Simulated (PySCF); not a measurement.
(Z)-pent-2-enenitrile (C5H7N), SMILES CC/C=C\C#N. Geometry optimised at B3LYP-D3(BJ)/def2-SVP. One conformer was computed; it need not be the lowest.

Task: Give the equilibrium geometry at B3LYP-D3(BJ)/def2-SVP (PySCF confirms it by a frequency run) as bond lengths and angles. (Estimate from the structure and the level; the computed values follow.)

Result: Several could match; the one computed here: 
Atoms: C1 C2 C3 C4 C5 N6 H7 H8 H9 H10 H11 H12 H13. Bond lengths (Å): C1–C2 1.535, C1–H7 1.101, C1–H8 1.102, C1–H9 1.101, C2–C3 1.496, C2–H10 1.101, C2–H11 1.106, C3–C4 1.346, C3–H12 1.096, C4–C5 1.431, C4–H13 1.094, C5–N6 1.162. Angles (°): C2–C1–H7 111.0, C2–C1–H8 111.4, C2–C1–H9 110.7, H7–C1–H8 107.8, H7–C1–H9 108.0, H8–C1–H9 107.8, C1–C2–C3 112.4, C1–C2–H10 110.3, C1–C2–H11 109.0, C3–C2–H10 110.0, C3–C2–H11 108.2, H10–C2–H11 106.8, C2–C3–C4 126.3, C2–C3–H12 116.5, C4–C3–H12 117.1, C3–C4–C5 123.3, C3–C4–H13 120.7, C5–C4–H13 116.1, C4–C5–N6 179.5.
Charge 0, spin multiplicity 1.
